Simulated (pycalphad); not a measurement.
CALPHAD calculation (pycalphad, COST 507 light-alloy database (1999)), 1 atm. The database dates from 1999; later assessments differ in places, in temperatures and in the compounds included. Amounts are mole fractions of atoms.

Alloy Zr-9.29Al (at.%). At 2000 K the liquid holds 9.82 and the bcc solid 3.23 at.% Al; the final invariant liquid holds 29.8 at.%.

Q: Use the Scheil equation x_L = x₀ f_L^(k−1) with a constant partition coefficient to estimate the liquid left at the invariant point, and compare with a stepwise Scheil-Gulliver run on the full database.

A: k = 0.33, so f_L = (29.8/9.29)^(1/(k − 1)) ≈ 0.18. The stepwise run (steps of 4 K), in which k changes along the path, leaves 0.076 at 1649 K.
